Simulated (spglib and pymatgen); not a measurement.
# SrPr3(FeO3)4: one structure

This cell was written in a non-standard basis with a shifted origin.

```yaml
crystal:
  lattice:
    - [0.37503, 7.48584, 2.43368]
    - [-7.69962, 0.81783, -1.32908]
    - [-8.27223, 3.43750, 3.60017]
  atoms:
    - { symbol: Fe, position: [0.14344, 0.34373, 0.09406] }
    - { symbol: Fe, position: [0.64474, 0.85103, 0.08916] }
    - { symbol: Fe, position: [0.64474, 0.34883, 0.08916] }
    - { symbol: Fe, position: [0.14344, 0.84633, 0.09406] }
    - { symbol: O, position: [0.58494, 0.01883, 0.17026] }
    - { symbol: O, position: [0.84824, 0.81153, 0.59196] }
    - { symbol: O, position: [0.92284, 0.37593, 0.03106] }
    - { symbol: O, position: [0.42664, 0.89193, 0.59196] }
    - { symbol: O, position: [0.35914, 0.32493, 0.16126] }
    - { symbol: O, position: [0.84824, 0.38273, 0.59196] }
    - { symbol: O, position: [0.92284, 0.94013, 0.03106] }
    - { symbol: O, position: [0.35914, 0.73073, 0.16126] }
    - { symbol: O, position: [0.22544, 0.17163, 0.01746] }
    - { symbol: O, position: [0.06744, 0.53663, 0.15246] }
    - { symbol: O, position: [0.42664, 0.30233, 0.59196] }
    - { symbol: O, position: [0.72124, 0.69363, 0.99546] }
    - { symbol: Pr, position: [0.65674, 0.65423, 0.53486] }
    - { symbol: Pr, position: [0.15134, 0.06103, 0.62806] }
    - { symbol: Pr, position: [0.63574, 0.04913, 0.63996] }
    - { symbol: Sr, position: [0.13764, 0.62323, 0.56586] }
```

### Question
Determine the space group and list the independent atoms.

### Answer
Monoclinic, point group m, Pearson symbol mP20; the primitive cell holds 20 atoms. Sites, in one of the equivalent choices of origin:

Space group Pm (No. 6); a = 5.550 Å, b = 7.856 Å, c = 5.611 Å, α = γ = 90.00°, β = 90.18°

| atom | site | symmetry | x | y | z |
|---|---|---|---|---|---|
| Sr | 1b | m | 0.4941 | 0.5000 | 0.4688 |
| Pr | 1b | m | 0.0132 | 0.5000 | 0.9569 |
| Pr | 1a | m | 0.5078 | 0.0000 | 0.5447 |
| Pr | 1a | m | 0.9922 | 0.0000 | 0.0410 |
| Fe | 2c | 1 | 0.4999 | 0.2513 | 0.0028 |
| Fe | 2c | 1 | 0.0012 | 0.2511 | 0.4992 |
| O | 2c | 1 | 0.2047 | 0.2856 | 0.2055 |
| O | 2c | 1 | 0.2793 | 0.2821 | 0.7192 |
| O | 2c | 1 | 0.7831 | 0.2052 | 0.7839 |
| O | 2c | 1 | 0.7156 | 0.2029 | 0.2857 |
| O | 1b | m | 0.5819 | 0.5000 | 0.0082 |
| O | 1b | m | 0.9414 | 0.5000 | 0.5205 |
| O | 1a | m | 0.4239 | 0.0000 | 0.9852 |
| O | 1a | m | 0.0777 | 0.0000 | 0.4820 |

The structure is the DFT-relaxed one (GGA, GGA+U or r2SCAN) of Materials Project entry mp-1218104. (spglib and pymatgen; tolerance 0.01 Å.)
